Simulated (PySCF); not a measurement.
Gas-phase reaction: 2 GeH3 + C2H6 → 2 CH3GeH3

Method: PySCF energies plus ideal-gas RRHO corrections (1 bar). † marks an energy on the PBE0/def2-TZVP geometry and frequencies; other levels use their own. MP2 freezes the core. 6-31G* has spherical d functions here. Open shells (unrestricted): GeH3 (multiplicity 2); the rest are closed-shell singlets. B3LYP is the form with VWN-RPA correlation. Ge: all electrons, no relativistic terms. GeH3: computed as isolated molecules; such fragments, hydroxides, amides, oligomers or adducts are transient or little studied in the gas. MP2 isn't extrapolated to the basis-set limit.

```tsv
level	ΔH°(298 K), kJ
B3LYP/6-31G*	-246
HF/def2-TZVP†	-194
MP2/def2-SVP†	?
PBE/def2-SVP	-264
PBE0/def2-QZVP†	?
PBE0/def2-TZVP	-270
LDA/def2-TZVP†	?
ωB97X-V/def2-TZVP†	?
```

Task: What belongs in the gaps?

Result: 
- MP2/def2-SVP†, ΔH°(298 K), kJ: -265
- PBE0/def2-QZVP†, ΔH°(298 K), kJ: -268
- LDA/def2-TZVP†, ΔH°(298 K), kJ: -315
- ωB97X-V/def2-TZVP†, ΔH°(298 K), kJ: -294
